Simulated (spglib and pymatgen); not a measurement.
**ErSnPt₂ in P6₃/mmc**

Space group P6₃/mmc (No. 194); a = b = 4.510 Å, c = 9.011 Å, α = β = 90.00°, γ = 120.00°

```tsv
atom	site	symmetry	x	y	z
Er	2c	-6m2	0.3333	0.6667	0.2500
Sn	2a	-3m.	0.0000	0.0000	0.0000
Pt	4f	3m.	0.6667	0.3333	0.0893
```

Q: What layers does a cut along (001) meet, and what is the surface unit cell?

A: Surface mesh 4.510 Å × 4.510 Å, angle 120.0°, area 17.62 Å². The stacking repeats (up to a lateral shift) every 9.011 Å. Layers (atoms within 0.1 Å grouped), per mesh:

```csv
layer,height (Å),atoms,gap to next (Å)
1,0.00,Pt,0.80
2,0.80,Sn,0.80
3,1.61,Pt,1.45
4,3.06,Er,1.45
5,4.51,Pt,0.80
6,5.31,Sn,0.80
7,6.11,Pt,1.45
8,7.56,Er,1.45
```

The structure is the DFT-relaxed one (GGA, GGA+U or r2SCAN) of Materials Project entry mp-30611. By spglib and pymatgen, symprec 0.01 Å.
